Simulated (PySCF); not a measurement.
Gas-phase reaction: SiHCl + Si₂H₅ → SiCl + 2 SiH₃

Energies from PySCF, thermal terms from the rigid-rotor harmonic-oscillator model, ideal gas at 1 bar. † marks an energy on the PBE0/def2-TZVP geometry and frequencies. Open shells (unrestricted): Si₂H₅ (multiplicity 2), SiCl (multiplicity 2), SiH₃ (multiplicity 2); the rest are closed-shell singlets. Spin-orbit splitting is ignored; it lowers the true energy and changes the entropy of SiCl. SiHCl, Si₂H₅: computed as isolated molecules; such fragments, hydroxides, amides, oligomers or adducts are transient or little studied in the gas.

r2SCAN/def2-TZVP† gives ΔH°(298 K) = 236 kJ.

Question: What do BLYP/def2-TZVP†, M06-2X/def2-TZVP†, PBE0/def2-QZVP† give?

Answer: BLYP/def2-TZVP†: 226 kJ; M06-2X/def2-TZVP†: 245 kJ; PBE0/def2-QZVP†: 243 kJ. For scale, ΔH°(298 K) is 236 kJ at this level, 261 kJ at ωB97M-V/def2-TZVP†, and runs from 159 to 288 kJ over the 20 levels computed.
